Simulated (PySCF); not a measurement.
Gas-phase reaction: vinylsilane + 2 H ⇌ (CH3)2SiH2

Energies from PySCF (xtb for GFN2), thermal terms from the rigid-rotor harmonic-oscillator model, ideal gas at 1 bar. † marks an energy on the PBE0/def2-TZVP geometry and frequencies; other levels use their own. Open shells (unrestricted): H (multiplicity 2); the rest are closed-shell singlets. GFN2 has no spin-polarisation term. B3LYP is the form with VWN-RPA correlation. The harmonic model lacks anharmonicity and excited electronic states, which grow with temperature; levels with a mode under 35 cm⁻¹ are left out. Internal rotation in vinylsilane, (CH3)2SiH2 is treated as a harmonic vibration of one conformer, which makes the entropy rough.

ΔH° and ΔS° at 298 K: B3LYP/def2-TZVP† -608 kJ, -219 J/K; GFN2-xTB -650 kJ, -219 J/K; M06-2X/def2-TZVP† -613 kJ, -219 J/K; PBE0/def2-QZVP† -613 kJ, -219 J/K; PBE0/def2-TZVP -611 kJ, -219 J/K; r2SCAN/def2-TZVP† -617 kJ, -219 J/K.

**Question.** With the heat capacities included, give log10 K (1 bar) at 500, 600, 800, 1800, 2500 K from B3LYP/def2-TZVP†, GFN2-xTB, M06-2X/def2-TZVP†, PBE0/def2-QZVP†, PBE0/def2-TZVP, r2SCAN/def2-TZVP†.

**Answer.** 
```csv
T (K),B3LYP/def2-TZVP†,GFN2-xTB,M06-2X/def2-TZVP†,PBE0/def2-QZVP†,PBE0/def2-TZVP,r2SCAN/def2-TZVP†
500,52.0,56.3,52.5,52.4,52.2,52.9
600,41.3,44.8,41.7,41.7,41.5,42.1
800,27.9,30.5,28.2,28.2,28.0,28.5
1800,5.3,6.3,5.5,5.4,5.4,5.6
2500,0.2,0.9,0.3,0.3,0.3,0.4
```
